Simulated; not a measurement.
The compound is TiO2 (1T sheet).

The cell holds 3 atoms: 1 Ti and 2 O. Cell: a = 2.958 Å, b = 2.958 Å, c = 28.557 Å, α = 90.0°, β = 90.0°, γ = 120.0°. Vacuum lies along c.

```xyz
3
Lattice="0.0000 2.0914 2.0914 2.0914 -2.0914 0.0000 16.4876 16.4876 -16.4876" Properties=species:S:1:pos:R:3
Ti    5.3055    5.3055   -5.3055
O     7.2544    5.1630   -5.1630
O     5.4480    5.4480   -3.3566
```

The structure was relaxed with PBEsol. The structure was generated from a model, not taken from a measurement. The runs that relaxed it are not among those shown. The program's search for lower electronic states was switched off, so nothing shows that the state found is the lowest. PAW set soft_2, made with PBE.

A constrained-RPA run (non-magnetic PBEsol; Ti t2g, bands c1 to c3, 6×6×1 mesh, medium accuracy) builds 3 functions on bands 1.8 eV wide, with 0.0 electrons in the window. The bare on-site interaction is 15.7 eV and the bare J 0.55 eV.

**Question.** Estimate U, U′ and J.

On the Ti t2g shell, U = 4.45 eV (28 % of the bare value), U′ = 3.60 eV, J = 0.41 eV.

The parent state is non-magnetic and the interaction static (zero frequency); U depends on the window and the orbitals, so it belongs to this model alone.

The run (SCF and constrained RPA, PBEsol, TiO2, 3 atoms, k-mesh 9×9×1, cutoff 420 eV, screening k-mesh 6×6×1) took 24 s on 8 threads of Arm Neoverse V2, shared host.

[Paths, hosts, dates, memory and timing lines, banners, echoed tables and standing remarks are left out of the program output.]

[Logs are printed without paths, hosts, clocks, repeated set-up lines and the standing remarks that a program may print on its own settings, such as how far it seeks lower states.]

[Runs of the session that timed out or met a known fault of the program may be left out.]

[Hosts, paths, dates, database ids (printed as entryN), source tags and the programs' standing remarks are cut or masked in the printed files.]
